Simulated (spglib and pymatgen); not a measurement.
Space group C2/m (No. 12); a = 17.779 Å, b = 17.980 Å, c = 6.231 Å, α = γ = 90.00°, β = 96.08°

```
atom  site  symmetry       x       y       z
----  ----  --------  ------  ------  ------
W       8j         1  0.3334  0.1064  0.4332
W       4g         2  0.0000  0.1064  0.0000
Cl      8j         1  0.4122  0.0942  0.1724
Cl      8j         1  0.0923  0.3087  0.3775
Cl      4i         m  0.0753  0.0000  0.8652
Cl      8j         1  0.4231  0.3090  0.1349
Cl      8j         1  0.0755  0.0939  0.3144
Cl      4i         m  0.2602  0.0000  0.2469
Cl      8j         1  0.2588  0.1913  0.2446
Cl      8j         1  0.2457  0.4061  0.3066
Cl      4i         m  0.0934  0.5000  0.3810
```

Q: How many optical modes are there at Γ, of which symmetry, and which show in IR and Raman spectra?

A: Point group 2/m, 36 atoms in the primitive cell, 108 modes. Γ = 28Ag + 26Bg + 25Au + 29Bu. Acoustic: Au + 2Bu. IR active: 24Au + 27Bu. Raman active: 28Ag + 26Bg. Silent: none. (Labels as in phonopy's character tables, standard setting.)

Q: Which tensor components does the point group allow?

A: 
| Item | Result |
|---|---|
| Point group | 2/m |
| Centre of inversion | yes |
| Chiral (Sohncke) group | no |
| Spontaneous polarisation | forbidden |
| Dielectric tensor | 4 independent; non-zero ε11, ε22, ε33, ε13 |
| Piezoelectric tensor | all zero |
| Elastic tensor | 13 independent; non-zero C11, C12, C13, C15, C22, C23, C25, C33, C35, C44, C46, C55, C66 |

(Cartesian frame: b along y, a along x; Voigt indices.)

Coordinates from mp-27160 of the Materials Project (computed, not measured). Worked out with spglib and pymatgen to 0.01 Å.
